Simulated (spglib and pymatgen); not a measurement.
Space group P-3 (No. 147); a = b = 5.918 Å, c = 4.616 Å, α = β = 90.00°, γ = 120.00°

```tsv
atom	site	symmetry	x	y	z
Na	2d	3..	0.3333	0.6667	0.0459
H	6g	1	0.3246	0.1397	0.4067
Pt	1a	-3..	0.0000	0.0000	0.0000
O	6g	1	0.2947	0.0154	0.2482
```

### Question
State what symmetry allows for the dielectric, piezoelectric and elastic tensors.

### Answer
```
Quantity                                                                                                             Result
------------------------  -------------------------------------------------------------------------------------------------
Point group                                                                                                              -3
Centre of inversion                                                                                                     yes
Chiral (Sohncke) group                                                                                                   no
Spontaneous polarisation                                                                                          forbidden
Dielectric tensor                                                                     2 independent; non-zero ε11, ε22, ε33
Piezoelectric tensor                                                                                               all zero
Elastic tensor            7 independent; non-zero C11, C12, C13, C14, C15, C22, C23, C24, C25, C33, C44, C46, C55, C56, C66
```

(Cartesian frame: a along x, b in the xy plane; Voigt indices.)

Structure: Materials Project mp-632760, relaxed with DFT. By spglib and pymatgen, symprec 0.01 Å.
